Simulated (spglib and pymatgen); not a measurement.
Space group C2 (No. 5); a = 8.8411 Å, b = 12.5281 Å, c = 8.8464 Å, α = γ = 90.00°, β = 90.06°

| atom | site | symmetry | x | y | z |
|---|---|---|---|---|---|
| In | 2a | 2 | 0.0000 | 0.4903 | 0.0000 |
| In | 2b | 2 | 0.5000 | 0.5092 | 0.5000 |
| In | 2b | 2 | 0.5000 | 0.9998 | 0.5000 |
| In | 4c | 1 | 0.2388 | 0.2498 | 0.7579 |
| Cu | 2a | 2 | 0.0000 | 0.0002 | 0.0000 |
| Te | 4c | 1 | 0.2683 | 0.3739 | 0.0191 |
| Te | 4c | 1 | 0.2518 | 0.3627 | 0.4760 |
| Te | 4c | 1 | 0.0233 | 0.1265 | 0.2326 |
| Te | 4c | 1 | 0.4783 | 0.1373 | 0.2479 |

Question: Expand the sites to the full conventional cell.

Answer: 28 atoms, in fractional coordinates:

```json
[
 {"atom": "In", "x": "0.0000", "y": "0.4903", "z": "0.0000"},
 {"atom": "In", "x": "0.5000", "y": "0.9903", "z": "0.0000"},
 {"atom": "In", "x": "0.0000", "y": "0.0092", "z": "0.5000"},
 {"atom": "In", "x": "0.5000", "y": "0.5092", "z": "0.5000"},
 {"atom": "In", "x": "0.0000", "y": "0.4998", "z": "0.5000"},
 {"atom": "In", "x": "0.5000", "y": "0.9998", "z": "0.5000"},
 {"atom": "In", "x": "0.2388", "y": "0.2498", "z": "0.7579"},
 {"atom": "In", "x": "0.2612", "y": "0.7498", "z": "0.2421"},
 {"atom": "In", "x": "0.7388", "y": "0.7498", "z": "0.7579"},
 {"atom": "In", "x": "0.7612", "y": "0.2498", "z": "0.2421"},
 {"atom": "Cu", "x": "0.0000", "y": "0.0002", "z": "0.0000"},
 {"atom": "Cu", "x": "0.5000", "y": "0.5002", "z": "0.0000"},
 {"atom": "Te", "x": "0.2317", "y": "0.8739", "z": "0.9809"},
 {"atom": "Te", "x": "0.2683", "y": "0.3739", "z": "0.0191"},
 {"atom": "Te", "x": "0.7317", "y": "0.3739", "z": "0.9809"},
 {"atom": "Te", "x": "0.7683", "y": "0.8739", "z": "0.0191"},
 {"atom": "Te", "x": "0.2482", "y": "0.8627", "z": "0.5240"},
 {"atom": "Te", "x": "0.2518", "y": "0.3627", "z": "0.4760"},
 {"atom": "Te", "x": "0.7482", "y": "0.3627", "z": "0.5240"},
 {"atom": "Te", "x": "0.7518", "y": "0.8627", "z": "0.4760"},
 {"atom": "Te", "x": "0.0233", "y": "0.1265", "z": "0.2326"},
 {"atom": "Te", "x": "0.4767", "y": "0.6265", "z": "0.7674"},
 {"atom": "Te", "x": "0.5233", "y": "0.6265", "z": "0.2326"},
 {"atom": "Te", "x": "0.9767", "y": "0.1265", "z": "0.7674"},
 {"atom": "Te", "x": "0.0217", "y": "0.6373", "z": "0.7521"},
 {"atom": "Te", "x": "0.4783", "y": "0.1373", "z": "0.2479"},
 {"atom": "Te", "x": "0.5217", "y": "0.1373", "z": "0.7521"},
 {"atom": "Te", "x": "0.9783", "y": "0.6373", "z": "0.2479"}
]
```

Coordinates from mp-1224528 of the Materials Project (computed, not measured). Worked out with spglib and pymatgen to 0.01 Å.
